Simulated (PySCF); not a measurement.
In(H)2(OtBu), C4H11InO, SMILES CC(C)([O][InH2])C, GFN2-xTB optimised geometry.

```
17

In    -1.95     0.61     0.00
H     -2.99    -0.75     0.00
H     -2.51     2.22     0.00
O      0.00     0.61     0.00
C      0.84    -0.51     0.01
C      0.58    -1.37    -1.23
C      2.28     0.00     0.00
C      0.59    -1.35     1.27
H      1.27    -2.22    -1.27
H      0.72    -0.76    -2.13
H     -0.45    -1.74    -1.21
H      2.45     0.61    -0.89
H      2.99    -0.82     0.00
H      2.46     0.63     0.87
H     -0.44    -1.71     1.26
H      0.73    -0.72     2.15
H      1.28    -2.19     1.32
```

Density from CAM-B3LYP/def2-SVP, def2 effective core potentials past Kr in PySCF at that geometry. The core electrons that the potentials of In replace are not part of the density.

Minimum of the electron density along straight lines between bonded atoms, close to the bond critical point (lines longer than 1.1 times the sum of covalent radii, or with two minima, are not listed):

```
bond    length / Å  ρ at the minimum / e bohr⁻³  ∇²ρ there / e bohr⁻⁵  position (fraction from the first atom)
------  ----------  ---------------------------  --------------------  ---------------------------------------
In1–H2       1.714                        0.103                   [?]                                     0.63
In1–H3       1.694                        0.107                   [?]                                     0.64
In1–O4       1.948                        0.111                  0.72                                     0.52
O4–C5        1.403                        0.263                   [?]                                     0.66
C5–C6        1.533                        0.249                 -0.59                                     0.50
C5–C7        1.534                        0.249                 -0.59                                     0.50
C5–C8        1.533                        0.249                 -0.59                                     0.50
C6–H9        1.088                        0.276                 -1.02                                     0.63
C6–H10       1.090                        0.276                 -1.02                                     0.63
C6–H11       1.095                        0.272                 -0.97                                     0.62
C7–H12       1.087                        0.277                 -1.03                                     0.63
C7–H13       1.087                        0.277                 -1.02                                     0.62
C7–H14       1.087                        0.277                 -1.03                                     0.63
C8–H15       1.095                        0.272                 -0.97                                     0.62
C8–H16       1.090                        0.276                 -1.02                                     0.63
C8–H17       1.088                        0.276                 -1.02                                     0.63
```

Task: Complete the blanks.

Result: 
- In1–H2, ∇²ρ there / e bohr⁻⁵: 0.17
- In1–H3, ∇²ρ there / e bohr⁻⁵: 0.19
- O4–C5, ∇²ρ there / e bohr⁻⁵: -0.47
